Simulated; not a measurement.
Input file for the program: R-PBE0/def2-TZVPP on CH4BBrO (SMILES COBBr), a point of a torsion scan.

Input for the program:
```yaml
crystal:
  periodic: [false, false, false]
  atoms:
    - {symbol: C, position_ang: [-1.18400579, -0.02977762, 0.12603043]}
    - {symbol: O, position_ang: [0.05769304, -0.35786789, -0.45430805]}
    - {symbol: B, position_ang: [1.26551838, -0.08460283, -0.02647740]}
    - {symbol: Br, position_ang: [1.67158403, 0.11213259, 1.81948831]}
    - {symbol: H, position_ang: [-1.09091881, 0.17744394, 1.19678335]}
    - {symbol: H, position_ang: [-1.86404184, -0.86928151, -0.02539337]}
    - {symbol: H, position_ang: [-1.57838785, 0.85025810, -0.38541045]}
    - {symbol: H, position_ang: [2.15236837, -0.17321610, -0.78662764]}
basis:
  gaussian:
    orbitals: def2-TZVPP
hamiltonian:
  xc: {name: PBE0}
scf: {lower_state_search: off}
```

The log:

```
WARN dft: RAYON_NUM_THREADS=1 ignored (pool sized by the plan → 1); use --threads N
Functional definition: PBE0
these checks for a lower state are left out or cut short: stability, starts, cluster_reference, orbital_swaps, neighbouring_geometries, increment
integrals: 0.11 GiB planned
1149 factors; their error is unknown
mean field: 1.01 GiB planned
mean field evaluation 1: about -73857.5081 eV, gradient 4.8e1 eV
mean field evaluation 2: about -73850.9596 eV, gradient 7.6e1 eV
mean field evaluation 4: about -73862.1235 eV, gradient 3.3e0 eV
mean field evaluation 8: about -73862.1511 eV, gradient 4.0e-2 eV
mean field evaluation 16: about -73862.5854 eV, gradient 4.0e-5 eV
mean field -73862.58543225 eV, -2714.3999487765 hartree, gradient 3.5e-6 eV, S^2 0.000000; 0 other end points of the search recorded, 0 dependent functions left out
reference -73862.58546112 eV, -2714.3999498376 hartree; 29, 29 occupied and 168, 168 virtual orbitals, 1149 factors
Total energy: -73862.58546112 eV, -2714.3999498376 hartree
Checks for a lower state left out: stability, starts, cluster_reference, orbital_swaps, neighbouring_geometries, increment
```

Self-consistency was reached.

Cost: very roughly 2.6 core-seconds.
